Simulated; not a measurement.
# How GaF (hypothetical, I4/mmm) expands on warming, part 2 of 3

How much does GaF (hypothetical) expand with temperature? The crystal structure is hypothetical: it was made by swapping elements on a known structure type.

DFT PBE, scalar-relativistic, plane waves, PAW.

So far. Step 2 (Probe on a coarse mesh): The start is under 13 GPa at this level and looks like an insulator or semiconductor on this mesh. The relaxed cell has a = 3.698, c = 5.352 Å (conventional setting).

### 4. Finding the static equilibrium

The vibrations must be taken about the equilibrium of this functional, not about the starting cell, so the structure is relaxed.

input.yaml

```yaml
crystal:
  lattice:
    - [-1.8489787041, 1.8489787041, 2.675863786]
    - [1.8489787041, -1.8489787041, 2.675863786]
    - [1.8489787041, 1.8489787041, -2.675863786]
  atoms:
    - { symbol: Ga, position: [0.0, 0.0, 0.0] }
    - { symbol: F, position: [0.5, 0.5, 0.0] }
kpoints:
  mp_grid: { grid: [10, 10, 10] }
hamiltonian:
  xc: pbe
scf:
  occupations: { method: gaussian, width: 0.02 }
output:
  forces: true
  stress: true
  eigenvalues: true
  write_density: true
  write_potential: true
  elf: true
  volumetric_format: npy
relax:
  adjacent_minimum: "off"
  f_tol: 0.005
  max_steps: 80
  cell: { stress_tol: 0.05 }
```

The run is started by

```
$ dft run input.yaml --threads 4 --pin off --max-ram 8192MiB --backend cpu --events-out ev --progress --plain --runs-dir out
```

Numbers of over 12 decimals in the logs are rounded to 6 here.

The log of the run:

```text
[...]
Crystal: 2 atoms, lattice volume = 36.592 Å³
Basis set: ecut = 420 eV, 725 PW (Γ), exchange–correlation on 54×54×54 points (8 copies of the dense FFT grid, shifted against one another)
Bands: 14, of which v1, the nominal top of the filled ones, is band 10 counted from 1 (9 counted from 0)
Symmetry: 16 space group operations
[...]
k-points: 102 of 1000
[...]
SCF iter   1: F=—  HF=-4591.426212 eV  |F-HF|=—  |Δ(HF+E_count)|=         —  Δρ=5.57e-3  dr2=1.14e-2  ethr=1.77e-3  ⟨swp⟩=6.0  Hψ=7131  notcnv=0
[...]
SCF iter   8: F=-4591.423357 eV  HF=-4591.423357 eV  |F-HF|=3.38e-9  |Δ(HF+E_count)|=   5.57e-8  Δρ=2.76e-6  dr2=1.46e-9  ethr=3.21e-10  ⟨swp⟩=7.4  Hψ=7726  notcnv=0
SCF 1 converged in 8 iterations: F = -4591.423357 eV  dr2 = 1.46e-9
[...]
relax step   1: F+E_penalty+E_count = -4591.42335698 eV  Δ(F+E_penalty+E_count) = +0.000e0 eV  max|allowed force component| = 4.014e-31 eV/Å  Δτ_max = 0.0000 Å  P = +0.084 GPa  Ω = 36.592 Å³  (8 SCF iters, dr2 threshold 1.00e-7 eV, accepted)
Crystal: 2 atoms, lattice volume = 36.662 Å³
[...]
SCF iter   4: F=-4591.423353 eV  HF=-4591.423353 eV  |F-HF|=3.27e-11  |Δ(HF+E_count)|=   2.79e-7  Δρ=9.64e-6  dr2=1.08e-8  ethr=4.79e-10  ⟨swp⟩=5.0  Hψ=8076  notcnv=0
SCF 2 converged in 4 iterations: F = -4591.423353 eV  dr2 = 1.08e-8
relax step   2: F+E_penalty+E_count = -4591.42335263 eV  Δ(F+E_penalty+E_count) = +4.357e-6 eV  max|allowed force component| = 3.865e-29 eV/Å  Δτ_max = 0.0000 Å  P = -0.003 GPa  Ω = 36.662 Å³  energy of the carried Pulay correction = -1.605e-4 eV  (4 SCF iters, dr2 threshold 9.59e-8 eV, accepted)
Crystal: 2 atoms, lattice volume = 36.611 Å³
[...]
SCF iter   4: F=-4591.423752 eV  HF=-4591.423752 eV  |F-HF|=5.35e-8  |Δ(HF+E_count)|=   2.50e-6  Δρ=1.53e-5  dr2=1.41e-8  ethr=4.13e-10  ⟨swp⟩=6.9  Hψ=9202  notcnv=0
SCF 3 converged in 4 iterations: F = -4591.423752 eV  dr2 = 1.41e-8
relax step   3: F+E_penalty+E_count = -4591.42375199 eV  Δ(F+E_penalty+E_count) = -3.994e-4 eV  max|allowed force component| = 1.620e-28 eV/Å  Δτ_max = 0.0000 Å  P = +0.026 GPa  Ω = 36.611 Å³  energy of the carried Pulay correction = -4.121e-5 eV  (4 SCF iters, dr2 threshold 8.26e-8 eV, accepted)
[...]
relax step   4: F+E_penalty+E_count = -4591.42390459 eV  Δ(F+E_penalty+E_count) = -1.526e-4 eV  max|allowed force component| = 1.675e-28 eV/Å  Δτ_max = 0.0000 Å  P = +0.035 GPa  Ω = 36.611 Å³  stress off target by 6.24e-2 GPa  SCF on the basis re-selected at this cell (its energy is not comparable with the rows above)  (7 SCF iters)
[...]
relax step   5: F+E_penalty+E_count = -4591.42387499 eV  Δ(F+E_penalty+E_count) = +2.960e-5 eV  max|allowed force component| = 3.883e-31 eV/Å  Δτ_max = 0.0000 Å  P = +0.009 GPa  Ω = 36.635 Å³  energy of the carried Pulay correction = -5.713e-5 eV  (5 SCF iters, dr2 threshold 9.72e-9 eV, accepted)
[...]
SCF iter   5: F=-4591.423953 eV  HF=-4591.423953 eV  |F-HF|=9.09e-13  |Δ(HF+E_count)|=  6.00e-11  Δρ=6.49e-8  dr2=6.88e-13  ethr=1.00e-12  ⟨swp⟩=4.8  Hψ=5119  notcnv=0
SCF 6 converged in 5 iterations: F = -4591.423953 eV  dr2 = 6.88e-13
relax step   6: F+E_penalty+E_count = -4591.42395264 eV  Δ(F+E_penalty+E_count) = -7.765e-5 eV  max|allowed force component| = 4.468e-32 eV/Å  Δτ_max = 0.0000 Å  P = +0.010 GPa  Ω = 36.635 Å³  stress off target by 1.72e-2 GPa  SCF on the basis re-selected at this cell (its energy is not comparable with the rows above)  (5 SCF iters)
[...]
SCF converged after 5 iterations
Free energy (F): -4591.423953 eV
[...]
Internal energy: -4591.423953 eV  (E = F + TS)
E sigma→0 (E₀):  -4591.423953 eV
Fermi energy:    4.900820 eV
[...]
--- Stress (GPa, compression-positive) ---
        0.017235       0.000000      -0.000000
        0.000000       0.017235      -0.000000
        0.000000       0.000000      -0.005057
  P = ⅓ Tr σ = 0.0098 GPa (0.098 kbar)
--- Band table (eV; the first three rows and the last of 102) ---
  k-point 0: bands = [... 6 lower, -0.6134, 0.8763, 0.8763, 0.8810, 12.5854, 12.6042, 12.6042, 16.3459]
  k-point 1: bands = [... 6 lower, -0.8231, 0.8379, 0.8430, 1.3106, 11.5288, 12.1396, 12.1551, 15.1561]
  k-point 2: bands = [... 6 lower, -1.0336, 0.7337, 0.7396, 2.0712, 9.6350, 11.4316, 11.4443, 13.7813]
  k-point 101: bands = [... 6 lower, -0.4571, 0.4456, 0.4456, 1.9107, 7.8226, 10.5839, 10.5839, 11.9744]
--- Relaxed structure (4 steps of the walk, 4 accepted, 2 SCFs on fresh bases) ---
[...]
cell:  # Å, volume = 36.6349 Å³
    - [-1.863041, 1.863041, 2.638699]
    - [1.863041, -1.863041, 2.638699]
    - [1.863041, 1.863041, -2.638699]
  atoms:
    - { symbol: Ga, position: [0, 0, 0] }
    - { symbol: F, position: [0.5, 0.5, 0] }
```

Elapsed: 9.1 s, on 4 threads of Intel Xeon Platinum 8259CL at 2.50GHz (Skylake/Cascade Lake), shared host; peak memory 0.45 GiB.

Step by step:

| step | energy less that of the first step (eV) | largest force component (eV/Å) | pressure (GPa) | volume (Å³) |
| --- | --- | --- | --- | --- |
| 1 | 0.0000 | 0.0000 | 0.08 | 36.59 |
| 2 | 0.0000 | 0.0000 | 0.00 | 36.66 |
| 3 | -0.0004 | 0.0000 | 0.03 | 36.61 |
| 4* | -0.0005 | 0.0000 | 0.04 | 36.61 |
| 5 | -0.0005 | 0.0000 | 0.01 | 36.63 |
| 6* | -0.0006 | 0.0000 | 0.01 | 36.63 |

Relaxation steps marked * repeat the geometry before them on a plane-wave basis chosen anew for their cell, so energy and pressure can jump there.

Forces are held to the 16 operations that the run works with; a distortion that breaks them can't arise in this run.

| cell as run | before | after | change |
| --- | --- | --- | --- |
| a (Å) | 3.741 | 3.729 | -0.3 % |
| b (Å) | 3.741 | 3.729 | -0.3 % |
| c (Å) | 3.741 | 3.729 | -0.3 % |
| α (°) | 120.77 | 120.05 | -0.6 % |
| β (°) | 120.77 | 120.05 | -0.6 % |
| γ (°) | 88.68 | 89.91 | +1.4 % |
| volume (Å³/atom) | 18.30 | 18.32 | +0.1 % |

Final coordinates:

```
Ga F
1.0
    -1.86304    1.86304    2.63870
     1.86304   -1.86304    2.63870
     1.86304    1.86304   -2.63870
Ga F
1 1
Direct
  0.00000 0.00000 0.00000
  0.50000 0.50000 0.00000
```

This step gave:

```yaml
pressure: 0.009804 GPa
gap_on_the_k_mesh: 1.414 eV
volume_per_atom: 18.32 Å³
```

ELF in the ac plane of the conventional cell at fractional y = 0.000, with atoms of Ga and F within 0.2 Å of it. It is the smooth field of the valence electrons, not physical close to the nuclei.

Ten even steps from '_' (0.01) to '@' (0.79), each cell a mean:
```
....::====::____..--====::..
..::--====::______--====--::
----====--..______::======--
------::..________..::------
........______________......
----::..______________..::--
%%%%**--..__________..==##%%
@@@@@@**::__________--##@@@@
##@@@@##--________..==%%@@%%
##@@@@##--________..==%%@@%%
@@@@@@**::________..==%%@@@@
@@@@##==..__________::++%%@@
++++--..______________::==++
......__________________....
::::::::..__________..::::::
----------..______..--------
::--======..______::====----
....--====::____..--====::..
==..::====::____..--==--....
```
Columns run along a (3.7 Å), rows up along c (5.3 Å), edges of the conventional cell, whose origin can differ from the input's. Atoms in or near the plane, at fractional coordinates: Ga at (0.00, 0.00), F at (0.00, 0.50).

Electrostatic potential energy in the ac plane of the conventional cell at fractional y = 0.000, with atoms of Ga and F within 0.2 Å of it. With pseudopotentials it is smooth inside the atoms' cores, unlike the true potential.

Ten even steps from '_' (-30 eV) to '@' (9 eV), each cell a mean:
```
------++%%@@@@@@@@%%##==----
----==**%%@@@@@@@@@@%%++----
====**%%@@@@@@@@@@@@%%##++==
##%%%%@@@@@@@@@@@@@@@@%%%%##
@@@@@@@@@@@@@@@@@@@@@@@@@@@@
@@@@@@@@@@@@@@@@@@@@@@@@@@@@
%%@@@@@@@@@@@@@@@@@@@@@@@@%%
..--%%@@@@@@@@@@@@@@@@@@**::
____==@@@@@@@@@@@@@@@@%%::__
____--@@@@@@@@@@@@@@@@%%..__
__..**@@@@@@@@@@@@@@@@@@==__
++**@@@@@@@@@@@@@@@@@@@@%%**
@@@@@@@@@@@@@@@@@@@@@@@@@@@@
@@@@@@@@@@@@@@@@@@@@@@@@@@@@
%%%%@@@@@@@@@@@@@@@@@@@@%%%%
++**##%%@@@@@@@@@@@@@@%%##**
----++##%%@@@@@@@@@@%%**==--
------++%%@@@@@@@@%%##==----
------++##@@@@@@@@%%##==----
```
Columns run along a (3.7 Å; values clipped at the 3rd and 97th percentile), rows up along c (5.3 Å), edges of the conventional cell, whose origin can differ from the input's. Atoms in or near the plane, at fractional coordinates: Ga at (0.00, 0.00), F at (0.00, 0.50).

Valence density in the ac plane of the conventional cell at fractional y = 0.000, with atoms of Ga and F within 0.2 Å of it. It is the smooth field of the valence electrons, not physical close to the nuclei.

Values in e/Å³, 19 rows by 14 columns, each cell a mean:
```
26 12  2  1  0  0  0  0  0  0  0  1  4 17
 6  3  1  0  0  0  0  0  0  0  0  0  1  4
 1  1  0  0  0  0  0  0  0  0  0  0  0  1
 0  0  0  0  0  0  0  0  0  0  0  0  0  0
 0  0  0  0  0  0  0  0  0  0  0  0  0  0
 0  0  0  0  0  0  0  0  0  0  0  0  0  0
 1  1  0  0  0  0  0  0  0  0  0  0  0  1
 4  3  1  0  0  0  0  0  0  0  0  0  2  3
10  7  2  1  0  0  0  0  0  0  0  1  3  8
12  8  2  1  0  0  0  0  0  0  0  1  4 10
 7  4  1  0  0  0  0  0  0  0  0  1  2  5
 2  1  1  0  0  0  0  0  0  0  0  0  1  2
 0  0  0  0  0  0  0  0  0  0  0  0  0  0
 0  0  0  0  0  0  0  0  0  0  0  0  0  0
 0  0  0  0  0  0  0  0  0  0  0  0  0  0
 0  0  0  0  0  0  0  0  0  0  0  0  0  0
 2  1  1  0  0  0  0  0  0  0  0  0  1  2
16  7  1  0  0  0  0  0  0  0  0  1  3 11
41 18  3  1  0  0  0  0  0  0  0  1  6 26
```
Columns run along a (3.7 Å), rows up along c (5.3 Å), edges of the conventional cell, whose origin can differ from the input's. Atoms in or near the plane, at fractional coordinates: Ga at (0.00, 0.00), F at (0.00, 0.50).

The relaxation ends with a pressure of 0.01 GPa.

### 5. Relaxing to small residual forces and stress

The relaxation is repeated with tighter thresholds on force and stress, since phonons are sensitive to what is left; a change of mesh or smearing in the input moves the cell too.

input.yaml

```yaml
crystal:
  lattice:
    - [-1.8630408518, 1.8630408518, 2.6386990426]
    - [1.8630408518, -1.8630408518, 2.6386990426]
    - [1.8630408518, 1.8630408518, -2.6386990426]
  atoms:
    - { symbol: Ga, position: [0.0, 0.0, 0.0] }
    - { symbol: F, position: [0.5, 0.5, 0.0] }
kpoints:
  mp_grid: { grid: [12, 12, 12] }
hamiltonian:
  xc: pbe
scf:
  occupations: { method: fixed }
output:
  forces: true
  stress: true
  eigenvalues: true
relax:
  adjacent_minimum: "off"
  f_tol: 0.001
  max_steps: 60
  cell: { stress_tol: 0.01 }
```

The log of the run:

```text
[...]
Crystal: 2 atoms, lattice volume = 36.635 Å³
Basis set: ecut = 420 eV, 725 PW (Γ), exchange–correlation on 50×50×50 points (8 copies of the dense FFT grid, shifted against one another)
Bands: 14, of which v1, the nominal top of the filled ones, is band 10 counted from 1 (9 counted from 0)
Symmetry: 16 space group operations
[...]
k-points: 163 of 1728
[...]
k-point 162: bands = [... 6 lower, -0.4593, 0.4436, 0.4436, 1.9084, 7.8239, 10.5748, 10.5748, 11.9676]
--- Relaxed structure (3 steps of the walk, 3 accepted, 1 SCFs on fresh bases) ---
[...]
cell:  # Å, volume = 36.6468 Å³
    - [-1.863693, 1.863693, 2.637711]
    - [1.863693, -1.863693, 2.637711]
    - [1.863693, 1.863693, -2.637711]
  atoms:
    - { symbol: Ga, position: [0, 0, 0] }
    - { symbol: F, position: [0.500000, 0.500000, 0] }
[key lines of the parts left out:]
SCF converged after 6 iterations
Free energy (F): -4591.423987 eV
Fermi energy:    4.189447 eV
P = ⅓ Tr σ = -0.0022 GPa (-0.022 kbar)
```

It took 8.4 s on 4 threads; peak memory 0.47 GiB.

Little changed from the start: no atom moved by 0.005 Å and no cell edge by 0.1 %.

This step gave:

```yaml
pressure: -0.002166 GPa
gap_on_the_k_mesh: 1.416 eV
```

The residual pressure is -0.0022 GPa, small enough for phonons.

### 6. An input with a fault

This input was changed on purpose, to see how the program answers.

input.yaml

```yaml
crystal:
  lattice:
    - [-1.8636930607, 1.8636930607, 2.6377107256]
    - [1.8636930607, -1.8636930607, 2.6377107256]
    - [1.8636930607, 1.8636930607, -2.6377107256]
  atoms:
    - { symbol: Ga, position: [0.0, 0.0, 0.0] }
    - { symbol: F, position: [0.5, 0.5, 0.0] }
kpoints:
  mp_grid: { grid: [12, 12, 12] }
hamiltonian:
  xc: pbe
scf:
  occupations: { method: fixed }
  max_iter: 80
output:
  eigenvalues: true
phonons:
  method: dfpt
  qmesh: [4, 4, 4]
  temperatures: { t_max: 500, t_step: -50 }
  thermal_expansion: {}
```

The log of the run:

```text
Error: invalid value for `phonons.temperatures.t_step`: must be finite and > 0; got -50 K
```

Wall time 0.03 s (4 threads); peak memory 0.043 GiB.

The run ended with an error.

The program's message: “Error: invalid value for `phonons.temperatures.t_step`: must be finite and > 0; got -50 K”

The fault put into the input: a negative temperature step.

### 7. Phonons on strained cells, q-mesh 2×2×2

The study relaxes the crystal at several strains, solves the phonons on some of them and minimises the free energy at each temperature (static energy, vibrations, the electrons in a metal, and PV under a set pressure); the q-mesh sets how far the force constants reach.

input.yaml, the sections that differ from step 6:

```yaml
scf:
  occupations: { method: fixed }
phonons:
  method: dfpt
  qmesh: [2, 2, 2]
  temperatures: { t_max: 800.0, t_step: 50 }
  thermal_expansion: {}
# crystal, kpoints, hamiltonian, output: as in step 6
```

The log of the run:

```text
The last accepted step is kept in <dir> (removed where the run ends without a failure and the disk answers)
Engine: dft, x86_64-unknown-linux-gnu
Pseudopotentials: kind: paw
Pseudopotential: Ga, paw, valence charge 13, recommended cutoff 420 eV (normal), Ga.paw
Pseudopotential: F, paw, valence charge 7, recommended cutoff 420 eV (normal), F.paw
Functional definition: PBE
  parameter kappa = 0.804
  parameter beta = 0.066725
  exchange = pbe_x(kappa = kappa, mu = beta*pi^2/3)
  correlation = pbe_c(beta = beta)
Crystal: 2 atoms, lattice volume = 36.647 Å³
Basis set: ecut = 487.2 eV, 893 PW (Γ), exchange–correlation on 54×54×54 points (8 copies of the dense FFT grid, shifted against one another)
Bands: 14, of which v1, the nominal top of the filled ones, is band 10 counted from 1 (9 counted from 0)
Symmetry: 16 space group operations
Space group: I4/mmm (ITA 139), of the structure as read, at distance tolerance 3.3e-5 Å
k-points: 163 of 1728
Non-local potential: Ga, projectors of the file, l = 0: 2, l = 1: 2, l = 2: 3, l = 3: 1
Non-local potential: F, projectors of the file, l = 0: 2, l = 1: 2, l = 2: 1
PAW form: soft (Blöchl's): semilocal exchange-correlation on the pseudo side does not see the compensation charge
PAW one-centre angular grid: Ga, 590 points (default); XC on 64 Gauss nodes
PAW one-centre angular grid: F, 110 points (default); XC on 64 Gauss nodes
Initial density: superposition of atomic densities (neutral atoms: chi_scale 0, normalization atom), corrected by the library's trained network
Initial wavefunctions: pseudopotential atomic-orbital guess
Functional: x = pbe(κ = 0.804, μ = 0.219515), c = pbe(β = 0.066725)
SCF iter   1: F=—  HF=-4591.432609 eV  |F-HF|=—  |Δ(HF+E_count)|=         —  Δρ=5.83e-3  dr2=1.16e-2  ethr=1.77e-3  ⟨swp⟩=4.0  Hψ=10346  notcnv=0  defer=216
preconditioner: auto → none  [insulator: Δε(μ)=1.474 eV  Ē_g=17.002 eV  n_scr=14 (ndim 8)  ℏωp=27.4 eV  f_vac=0.033  ε∞_Penn≈3.6]
SCF iter   2: F=—  HF=-4591.431812 eV  |F-HF|=—  |Δ(HF+E_count)|=   7.97e-4  Δρ=6.39e-3  dr2=9.44e-3  ethr=5.82e-5  ⟨swp⟩=2.0  Hψ=5565  notcnv=0  defer=309
SCF iter   3: F=—  HF=-4591.429617 eV  |F-HF|=—  |Δ(HF+E_count)|=   2.19e-3  Δρ=7.47e-4  dr2=1.10e-4  ethr=4.72e-5  ⟨swp⟩=2.0  Hψ=3218  notcnv=0  defer=299
SCF iter   4: F=—  HF=-4591.429711 eV  |F-HF|=—  |Δ(HF+E_count)|=   9.36e-5  Δρ=2.61e-4  dr2=1.48e-5  ethr=5.48e-7  ⟨swp⟩=2.0  Hψ=4109  notcnv=0  defer=319
SCF iter   5: F=—  HF=-4591.429694 eV  |F-HF|=—  |Δ(HF+E_count)|=   1.64e-5  Δρ=1.19e-4  dr2=3.48e-6  ethr=7.41e-8  ⟨swp⟩=2.0  Hψ=3098  notcnv=0
SCF iter   6: F=—  HF=-4591.429697 eV  |F-HF|=—  |Δ(HF+E_count)|=   3.16e-6  Δρ=6.08e-5  dr2=7.01e-7  ethr=1.74e-8  ⟨swp⟩=2.0  Hψ=3746  notcnv=0
[...]
SCF converged after 9 iterations
Free energy (F): -4591.429694 eV
Harris-Foulkes:  -4591.429694 eV  (|F-HF|=1.82e-11)
Internal energy: -4591.429694 eV  (E = F + TS)
E sigma→0 (E₀):  -4591.429694 eV
Fermi energy:    4.190176 eV
--- Per-component energies (eV) ---
  E_band       = -123.456460
  E_kinetic    = 317.340632
  E_local      = -2561.730572  (includes V_loc(G=0)·N_el)
  E_nonlocal   = 493.290553
  E_hartree    = 1125.376435
  E_xc         = -148.883176
  E_vxc        = -159.379976  (∫ρ·V_xc dr)
  E_paw        = -2181.193541  (= ΣΔE_a)
  E_vpaw       = -463.731434  (= ΣTr[D̂ρ^β])
  E_aug_tail   = 0.001286  (compensation charges beyond the density's cutoff)
  E_ewald      = -1635.631311
  E_smearing   = -0.000000  (= −TS)
  E_closure    = 0.000000  (closes the sum)
  Σ components = -4591.429694   (vs F -4591.429694, Δ=0.00e0)
--- Forces (eV/Å), atoms counted from 1 ---
  atom   1  Ga     0.00000000     0.00000000     0.00000000
  atom   2  F      0.00000000     0.00000000     0.00000000
  max |Σ_I F_I| component: 7.89e-31 eV/Å
--- Stress (GPa, compression-positive) ---
       -0.004147       0.000000       0.000000
        0.000000      -0.004147      -0.000000
        0.000000       0.000000      -0.015833
  P = ⅓ Tr σ = -0.0080 GPa (-0.080 kbar)
--- Band table (eV; the first three rows and the last of 163) ---
  k-point 0: bands = [... 6 lower, -0.6159, 0.8752, 0.8752, 0.8777, 12.5861, 12.5959, 12.5959, 16.3430]
  k-point 1: bands = [... 6 lower, -0.7755, 0.8483, 0.8509, 1.1923, 11.8088, 12.2559, 12.2643, 15.4045]
  k-point 2: bands = [... 6 lower, -0.9899, 0.7730, 0.7759, 1.8217, 10.2484, 11.6552, 11.6621, 14.1987]
  k-point 162: bands = [... 6 lower, -0.4594, 0.4435, 0.4435, 1.9088, 7.8244, 10.5749, 10.5749, 11.9666]
── thermal expansion: 5 new cells, 5 in all ──
thermal expansion: relaxation of cell 2
thermal expansion: relaxation of cell 3
thermal expansion: relaxation of cell 4
thermal expansion: relaxation of cell 5
── thermal expansion: 3 new cells, 8 in all ──
thermal expansion: relaxation of cell 6
thermal expansion: lower-state search of cell 6
thermal expansion: phonons of cell 6
WARN: thermal expansion: image_ties_in_doubt in the phonons of 1 cell: 6
WARN: thermal expansion: vibrations_at_or_below_zero in the phonons of 1 cell: 6
this run last wrote the structure of step 1 to <dir>
--- Relaxed structure (1 steps of the walk, 1 accepted, 0 SCFs on fresh bases) ---
  F+E_penalty+E_count = -4591.42969409 eV   max|allowed force component| = 3.944e-31 eV/Å
  atoms:
    - { symbol: Ga, position: [0.0, 0.0, 0.0] }
    - { symbol: F, position: [0.5, 0.5, 0.0] }
--- Thermal expansion: 8 cells in 2 rounds, 0 GPa ---
  no lower state was reached at cell 6
  not told: vibrations stand at or below zero in cell 6 (2.500 modes a cell, the lowest at -184.5 cm⁻¹): the crystal is at no minimum there, or its k-points are too few: type the crystal that it becomes, another pressure, or a denser kpoints.mp_grid, in a new run
  image_ties_in_doubt in the phonons of 1 cell: 6
  vibrations_at_or_below_zero in the phonons of 1 cell: 6
Error: vibrations stand at or below zero in cell 6 (2.500 modes a cell, the lowest at -184.5 cm⁻¹): the crystal is at no minimum there, or its k-points are too few: type the crystal that it becomes, another pressure, or a denser kpoints.mp_grid, in a new run
```

Run time: 4.9 min. Hardware: 4 threads; peak memory 1.5 GiB.

The run ended with an error.

The program's message: “vibrations stand at or below zero in cell 6 (2.500 modes a cell, the lowest at -184.5 cm⁻¹): the crystal is at no minimum there, or its k-points are too few: type the crystal that it becomes, another …”

[end of part 2 of 3]

[Logs are printed without paths, hosts, clocks, repeated set-up lines and the standing remarks that a program may print on its own settings, such as how far it seeks lower states.]

[Hosts, paths, dates, database ids (printed as entryN), source tags and the programs' standing remarks are cut or masked in the printed files.]

[A step with changed settings may run another functional than the one named; its input shows which.]

[Pressures of single members of a volume series are the stress at the run's cutoff; with an incomplete basis they can lie off −dE/dV of the same runs, and they are not shown converged.]
